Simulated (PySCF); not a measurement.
Gas-phase reaction: HCOOH + NH3 → 2 H2O + HCN

Method: PySCF energies plus ideal-gas RRHO corrections (1 bar). 'Table' is the NASA 1993 thermochemical table (part measured, part estimated). † marks an energy on the PBE0/def2-TZVP geometry and frequencies. CCSD(T) freezes the core. All species are closed-shell singlets. CCSD(T) isn't extrapolated to the basis-set limit.

Levels: a) BLYP/def2-TZVP†; b) ωB97X-V/def2-TZVP†; c) PBE0/def2-SVP†; d) CCSD(T)/def2-TZVPP†; e) LDA/def2-TZVP†.

**Question.** Order the levels by the distance of their ΔH°(298 K) from the table for this reaction, closest first.

**Answer.** d (-4 kJ), a (+17 kJ), b (+38 kJ), c (+85 kJ), e (+97 kJ)

The table gives 76 kJ. The order holds for this reaction alone, and for the 1993 entries, some of which have been revised since.
